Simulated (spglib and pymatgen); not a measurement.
Simulated powder pattern, Fe Kα, λ = 1.93735 Å (kinematic, ideal powder, no thermal factors, no anomalous dispersion; the 14 strongest lines at most, above 1 %, up to 2θ = 90°):

```csv
2θ (°),I/Imax (%)
14.15,10
27.28,4.4
28.52,5.1
36.11,15
40.77,38
43.36,100
47.43,36
49.75,9.0
61.03,6.7
61.69,4.3
66.20,10
71.18,4.6
74.21,37
76.01,14
```

Problem. Pick the candidate that matches the pattern.
(A) Y4CdPt, F-43m (No. 216), a = b = c = 13.7162 Å, α = β = γ = 90.00°
(B) Tm4CdPt, F-43m (No. 216), a = b = c = 13.4240 Å, α = β = γ = 90.00°
(C) Tb4CdPt, F-43m (No. 216), a = b = c = 13.6925 Å, α = β = γ = 90.00°
(D) Dy4CdPt, F-43m (No. 216), a = b = c = 13.6249 Å, α = β = γ = 90.00°

Solution. D, Dy4CdPt, F-43m (No. 216), a = b = c = 13.6249 Å, α = β = γ = 90.00°

Other candidates: Y4CdPt, DFT-relaxed, Materials Project mp-1207813; Tb4CdPt, DFT-relaxed, Materials Project mp-1208468; Tm4CdPt, DFT-relaxed, Materials Project mp-1208037.

Coordinates from mp-1212919 of the Materials Project (computed, not measured). Analysis: spglib and pymatgen, 0.01 Å.
